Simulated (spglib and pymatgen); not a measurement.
**Cs$_{2}$Te(MoO$_{4}$)$_{3}$: a form to analyse**

This cell was written in a non-standard basis with a shifted origin.

```yaml
crystal:
  lattice:
    - [-3.75482, 6.50354, -12.64107]
    - [7.50964, 0.00000, -12.64107]
    - [-11.26446, 6.50354, -12.64107]
  atoms:
    - { symbol: Cs, position: [0.35487, 0.02235, 0.20967] }
    - { symbol: Cs, position: [0.52154, 0.85569, 0.70967] }
    - { symbol: Cs, position: [0.72277, 0.65445, 0.84177] }
    - { symbol: Cs, position: [0.88944, 0.48779, 0.34177] }
    - { symbol: Mo, position: [0.03820, 0.86062, 0.52157] }
    - { symbol: Mo, position: [0.62100, 0.22032, 0.07907] }
    - { symbol: Mo, position: [0.27190, 0.16282, 0.48567] }
    - { symbol: Mo, position: [0.58840, 0.32472, 0.50727] }
    - { symbol: Mo, position: [0.93750, 0.38222, 0.10067] }
    - { symbol: Mo, position: [0.17120, 0.68442, 0.06477] }
    - { symbol: O, position: [0.74910, 0.20132, 0.33477] }
    - { symbol: O, position: [0.18540, 0.56882, 0.82957] }
    - { symbol: O, position: [0.49690, 0.51452, 0.94607] }
    - { symbol: O, position: [0.20630, 0.18612, 0.89277] }
    - { symbol: O, position: [0.86200, 0.88842, 0.15967] }
    - { symbol: O, position: [0.02870, 0.94582, 0.60927] }
    - { symbol: O, position: [0.36800, 0.63602, 0.40607] }
    - { symbol: O, position: [0.63830, 0.10472, 0.71447] }
    - { symbol: O, position: [0.73760, 0.63782, 0.03467] }
    - { symbol: O, position: [0.53980, 0.47052, 0.44717] }
    - { symbol: O, position: [0.01430, 0.77452, 0.49637] }
    - { symbol: O, position: [0.85980, 0.54312, 0.18087] }
    - { symbol: O, position: [0.73070, 0.07332, 0.98117] }
    - { symbol: O, position: [0.46550, 0.50012, 0.81957] }
    - { symbol: O, position: [0.02280, 0.32872, 0.73227] }
    - { symbol: O, position: [0.86050, 0.51562, 0.58137] }
    - { symbol: O, position: [0.69720, 0.30302, 0.08357] }
    - { symbol: O, position: [0.27350, 0.08852, 0.42317] }
    - { symbol: O, position: [0.85390, 0.92602, 0.30387] }
    - { symbol: O, position: [0.27470, 0.10362, 0.07917] }
    - { symbol: O, position: [0.48940, 0.26282, 0.65787] }
    - { symbol: O, position: [0.59540, 0.14872, 0.21337] }
    - { symbol: O, position: [0.49240, 0.88662, 0.53107] }
    - { symbol: O, position: [0.74060, 0.26162, 0.90787] }
    - { symbol: Te, position: [0.12140, 0.25582, 0.77647] }
    - { symbol: Te, position: [0.62140, 0.75582, 0.27647] }
```

Q: What is the symmetry of this crystal? Give space group, standard cell and sites.

A: Hexagonal, point group 6, Pearson symbol hP36; the primitive cell holds 36 atoms. Sites, in one of the equivalent choices of origin:

Space group P6₃ (No. 173); a = 7.510 Å, b = 7.510 Å, c = 12.641 Å, α = 90.00°, β = 90.00°, γ = 120.00°

```
atom  site  symmetry       x       y       z
----  ----  --------  ------  ------  ------
Cs      2b       3..  0.6667  0.3333  0.2290
Cs      2b       3..  0.3333  0.6667  0.0969
Te      2a       3..  0.0000  0.0000  0.1622
Mo      6c         1  0.1403  0.3381  0.3955
O       6c         1  0.0891  0.5451  0.3584
O       6c         1  0.2494  0.1238  0.4058
O       6c         1  0.1428  0.2599  0.2321
O       6c         1  0.3872  0.1860  0.0307
```

Coordinates from mp-562767 of the Materials Project (computed, not measured). By spglib and pymatgen, symprec 0.01 Å.
